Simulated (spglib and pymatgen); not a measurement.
# Pr(CuGe)2 in I4/mmm

Space group I4/mmm (No. 139); a = b = 4.163 Å, c = 10.166 Å, α = β = γ = 90.00°

```csv
atom,site,symmetry,x,y,z
Pr,2a,4/mmm,0.0000,0.0000,0.0000
Cu,4d,-4m2,0.0000,0.5000,0.2500
Ge,4e,4mm,0.0000,0.0000,0.3755
```

Q: Do the factor-group analysis of the Γ-point phonons.

A: Point group 4/mmm, 5 atoms in the primitive cell, 15 modes. Γ = A1g + B1g + 2Eg + 3A2u + 3Eu. Acoustic: A2u + Eu. IR active: 2A2u + 2Eu. Raman active: A1g + B1g + 2Eg. Silent: none. (Labels as in phonopy's character tables, standard setting.)

Coordinates from mp-4924 of the Materials Project (computed, not measured). By spglib and pymatgen, symprec 0.01 Å.
